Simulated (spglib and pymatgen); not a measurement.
The cell below is in an arbitrary setting: basis, origin, orientation and order of atoms are not standard.

```
CELL_PARAMETERS angstrom
     -4.97351     0.00000     0.00000
      0.00000     8.35715     3.98260
      0.00000     0.00000    -3.98260
ATOMIC_POSITIONS crystal
  Al 0.04700 0.38417 0.02798
  Al 0.54700 0.88417 0.52798
  Ni 0.79700 0.63417 0.27798
  Ni 0.54700 0.05240 0.19621
  Ni 0.29700 0.63417 0.27798
  Ni 0.04700 0.55240 0.69621
  Ni 0.54700 0.71594 0.85975
  Ni 0.29700 0.13417 0.77798
  Ni 0.04700 0.21594 0.35975
  Ni 0.79700 0.13417 0.77798
  Tb 0.04700 0.88417 0.02798
  Tb 0.54700 0.38417 0.52798
```

Q: Determine the space group and list the independent atoms.

A: Orthorhombic, point group mmm, Pearson symbol oS12; the primitive cell holds 6 atoms. Sites, in one of the equivalent choices of origin:

Space group Cmmm (No. 65); a = 4.9735 Å, b = 8.3572 Å, c = 3.9826 Å, α = 90.00°, β = 90.00°, γ = 90.00°

```
atom  site  symmetry       x       y       z
----  ----  --------  ------  ------  ------
Tb      2b       mmm  0.0000  0.5000  0.0000
Al      2d       mmm  0.5000  0.5000  0.5000
Ni      4i       m2m  0.0000  0.1682  0.0000
Ni      4f     ..2/m  0.2500  0.2500  0.5000
```

The structure is the DFT-relaxed one (GGA, GGA+U or r2SCAN) of Materials Project entry mp-1217581. (spglib and pymatgen; tolerance 0.01 Å.)
